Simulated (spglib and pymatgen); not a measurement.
## Cs2TlBiBr6 structure problem

```cif
data_Bi4Br24Cs8Tl4
_chemical_formula_sum 'Cs8 Tl4 Bi4 Br24'
_space_group_name_H-M_alt 'Fm-3m'
_space_group_IT_number 225
_space_group_name_Hall '-F 4 2 3'
_cell_length_a 12.09805
_cell_length_b 12.09805
_cell_length_c 12.09805
_cell_angle_alpha 90.000
_cell_angle_beta 90.000
_cell_angle_gamma 90.000
loop_
_atom_site_label
_atom_site_type_symbol
_atom_site_symmetry_multiplicity
_atom_site_Wyckoff_symbol
_atom_site_fract_x
_atom_site_fract_y
_atom_site_fract_z
_atom_site_occupancy
Cs1 Cs 8 c 0.25000 0.25000 0.25000 1
Tl1 Tl 4 b 0.50000 0.50000 0.50000 1
Bi1 Bi 4 a 0.00000 0.00000 0.00000 1
Br1 Br 24 e 0.00000 0.00000 0.23780 1
```

Problem. With the formal charges Cs +1, Tl +1, Bi +3, Br -1, give the electrostatic site potentials and the Ewald energy per formula unit.

Solution. Ewald energy -65.32 eV per Cs2TlBiBr6 (-6302 kJ/mol). Potentials: Cs (8c) -6.40 V, Tl (4b) -9.56 V, Bi (4a) -20.05 V, Br (24e) 8.02 V (zero of potential: the cell average). This is the point-charge term alone, without repulsion, polarisation or covalency.

Structure: Materials Project mp-1112498, relaxed with DFT. Analysis: spglib and pymatgen, 0.01 Å.
